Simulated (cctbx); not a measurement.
## Lattice, Laue class and space group of a new crystal

Cell: a = 9.5400 Å, b = 9.5400 Å, c = 24.2040 Å, α = 90.00°, β = 90.00°, γ = 120.00°. Expected content of the cell: Pb3 La3 Te48 Mo36.

Simulated single-crystal data (cctbx): Ag Kα, λ = 0.56087 Å, to d = 0.84 Å, 50 % of the full sphere, strongest reflection 70000 counts, noise from counting, a 6 % proportional error and a noise floor of 2 counts (s.d.); no absorption.

Tests on the unmerged data give:

```text
6726 reflections to d = 0.840 A
centring   violations  <I/sigma> of those
    A       1039 of  3402      3.7
    B       1010 of  3342      3.6
    C       1037 of  3422      3.7
    I       1050 of  3389      3.7
    R          0 of  4496      0.0
    F       1543 of  5083      3.7
Laue class    unique    Rint  (classes that these axes allow; Friedel mates merged)
R -3 :H           736   0.043
R -3 m :H         448   0.046
space group    extra absences  I>4sigma  <I/sigma>
R 3 2 :H                0          0         -  acentric
R 3 m :H                0          0         -  acentric
R -3 m :H               0          0         -  centric
Wilson B = 1.95 A^2   <|E^2-1|> = 1.110 (0.968 centric, 0.736 acentric)   E^2>4: 4.7 %
shell (A)         n   <I/sigma>
 7.82 - 1.68     65     21.0
 1.68 - 1.33     61     23.1
 1.33 - 1.16     55     23.5
 1.16 - 1.06     52     23.4
 1.06 - 0.98     55     21.9
 0.98 - 0.92     60     21.7
 0.92 - 0.88     49     21.2
 0.88 - 0.84     51     18.5
```

**Question.** What are the lattice type, the Laue class and the likely space group?

The reflections that R centring forbids are absent (⟨I/σ⟩ near 0), so the lattice is R.

Rint stays low (0.043 to 0.046) up to R -3 m :H, the highest class in these axes.

3 settings pass the absence test. No glide or screw absences show, which leaves R 3 2, R 3 m and R -3 m.

⟨|E²−1|⟩ = 1.110 is above even the centric ideal, a mark of pseudo-translation (a class of systematically weak reflections). The Wilson B of 1.95 Å² means U ≈ 0.0247 Å².

The true group is R-3 (no. 148), Laue class -3, centrosymmetric. It isn't in the list: the twinning raises the apparent Laue symmetry.

The crystal is twinned by the law (1 -1 0 0 -1 0 0 0 -1) with a minor fraction of 0.5; Rint in the higher class falls towards the noise as the fraction nears 1/2.

The model is made up (kin elements in a known structure type, no relaxation), so it says nothing on whether the phase exists.

Run time: 0.35 s on 1 thread of Arm Neoverse N1, shared host (cctbx, space-group search, LaTe16Mo12Pb).

[Logs are printed without paths, hosts, clocks, repeated set-up lines and the standing remarks that a program may print on its own settings, such as how far it seeks lower states.]
